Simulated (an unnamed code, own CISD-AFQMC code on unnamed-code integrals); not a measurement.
H3NSi, SMILES `N[SiH]` (lower singlet) (charge 0, multiplicity 1). This singlet lies 1.81 eV below the relaxed triplet at the level composite: frozen-core CCSD(T) with HF/cc-pVQZ and the correlation energy extrapolated as X^-3 from cc-pVTZ and cc-pVQZ, plus CCSDT(Q) minus CCSD(T) in cc-pVDZ // PBE0-D3(BJ)/def2-TZVP (unnamed code).

Cartesian coordinates (Å):
SMILES: N[SiH]
```xyz
5

N     -0.5623    -0.0405     0.0027
Si     0.9501    -0.8258     0.1002
H     -1.4292    -0.5521     0.0589
H     -0.7137     0.9492    -0.1132
H      1.7551     0.4692    -0.0485
```
Charge 0, spin multiplicity 1.

Frozen-core energies in cc-pVDZ from the unnamed code at a geometry from PBE0-D3(BJ)/def2-TZVP; the HF reference has <S^2> = 0.00 and the T1 diagnostic is 0.018.

| level | energy (Ha) |
|---|---|
| HF | -345.10956 |
| MP2 | -345.37059 |
| CCSD | -345.40042 |

Question: Estimate the energies of CCSD(T), CCSDT, CCSDT(Q), phaseless AFQMC, CISD trial (own CISD-AFQMC code on the unnamed code integrals; ±0.38 mHa) and CCSDTQ, and give each level's difference from CCSDTQ.

Answer: 
| level | energy (Ha) | difference from CCSDTQ (mHa) |
|---|---|---|
| MP2 | -345.37059 | 39.36 |
| CCSD | -345.40042 | 9.53 |
| CCSD(T) | -345.40853 | 1.42 |
| CCSDT | -345.40929 | 0.67 |
| CCSDT(Q) | -345.41002 | -0.07 |
| phaseless AFQMC, CISD trial (own CISD-AFQMC code on the unnamed code integrals; ±0.38 mHa) | -345.40951 | 0.45 |
| CCSDTQ | -345.40996 | 0.00 |
